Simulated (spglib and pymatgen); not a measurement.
**Sr2CdAu3: a form to analyse**

```cif
data_Au6Cd2Sr4
_chemical_formula_sum 'Sr4 Cd2 Au6'
_space_group_name_H-M_alt 'Cm'
_space_group_IT_number 8
_space_group_name_Hall 'C -2y'
_cell_length_a 11.13593
_cell_length_b 4.84047
_cell_length_c 7.62382
_cell_angle_alpha 90.000
_cell_angle_beta 131.829
_cell_angle_gamma 90.000
loop_
_atom_site_label
_atom_site_type_symbol
_atom_site_symmetry_multiplicity
_atom_site_Wyckoff_symbol
_atom_site_fract_x
_atom_site_fract_y
_atom_site_fract_z
_atom_site_occupancy
Sr1 Sr 2 a 0.04445 0.50000 0.80042 1
Sr2 Sr 2 a 0.45426 0.00000 0.20499 1
Cd1 Cd 2 a 0.16590 0.00000 0.60156 1
Au1 Au 2 a 0.34183 0.50000 0.39084 1
Au2 Au 2 a 0.33258 0.50000 0.79222 1
Au3 Au 2 a 0.16099 0.00000 0.20996 1
```

Problem. Which lines does a powder of this crystal give with Fe Kα radiation (λ = 1.93735 Å)?

Solution. Simulated powder pattern, Fe Kα, λ = 1.93735 Å (kinematic, ideal powder, no thermal factors, no anomalous dispersion; the 30 strongest lines at most, above 1 %, up to 2θ = 90°):

```csv
2θ (°),d (Å),I/Imax (%),hkl
19.64,5.681,7.7,(001)
20.11,5.548,21,(-2 0 1)
26.79,4.181,28,(110)
27.00,4.149,11,(200)
29.45,3.811,41,(-2 0 2)
38.61,2.930,32,(111)
39.13,2.893,15,(-3 1 1)
39.88,2.840,22,(002)
39.98,2.833,50,(-1 1 2)
40.48,2.800,57,(-3 1 2)
40.88,2.774,19,(-4 0 2)
46.67,2.446,18,(-2 0 3)
47.19,2.420,59,(020)
47.33,2.413,24,(-4 0 3)
47.58,2.402,100,(310)
56.37,2.051,19,(112)
56.61,2.043,15,(-2 2 2)
57.53,2.013,19,(-5 1 2)
58.09,1.995,18,(-1 1 3)
59.23,1.960,10,(-5 1 3)
63.45,1.842,12,(022)
64.17,1.824,11,(-4 2 2)
68.54,1.720,12,(-2 2 3)
69.06,1.709,17,(-4 2 3)
77.88,1.541,12,(113)
79.86,1.509,15,(-7 1 3)
82.79,1.465,12,(-1 3 2)+(222)
83.12,1.460,8.3,(-3 3 2)
88.06,1.394,20,(330)
89.01,1.382,17,(-3 1 5)
```

Coordinates from mp-1218850 of the Materials Project (computed, not measured). Analysis: spglib and pymatgen, 0.01 Å.
